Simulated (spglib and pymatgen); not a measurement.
# Cs₂OsBrClF₄ in I4mm

Space group I4mm (No. 107); a = b = 7.279 Å, c = 8.726 Å, α = β = γ = 90.00°

```json
[
 {"atom": "Cs", "site": "4b", "symmetry": "2mm.", "x": "0.0000", "y": "0.5000", "z": "0.2487"},
 {"atom": "Os", "site": "2a", "symmetry": "4mm", "x": "0.0000", "y": "0.0000", "z": "0.9997"},
 {"atom": "Br", "site": "2a", "symmetry": "4mm", "x": "0.0000", "y": "0.0000", "z": "0.2869"},
 {"atom": "Cl", "site": "2a", "symmetry": "4mm", "x": "0.0000", "y": "0.0000", "z": "0.7301"},
 {"atom": "F", "site": "8c", "symmetry": "..m", "x": "0.3084", "y": "0.3084", "z": "0.4984"}
]
```

**Question.** What layers does a cut along (001) meet, and what is the surface unit cell?

**Answer.** Surface mesh 7.279 Å × 7.279 Å, angle 90.0°, area 52.98 Å². The stacking repeats (up to a lateral shift) every 4.363 Å. Layers (atoms within 0.1 Å grouped), per mesh:

| layer | height (Å) | atoms | gap to next (Å) |
|---|---|---|---|
| 1 | 0.00 | Cl | 0.16 |
| 2 | 0.16 | Cs2 | 0.33 |
| 3 | 0.50 | Br | 1.85 |
| 4 | 2.34 | F4 Os | 2.02 |

Structure: Materials Project mp-1229109, relaxed with DFT. (spglib and pymatgen; tolerance 0.01 Å.)
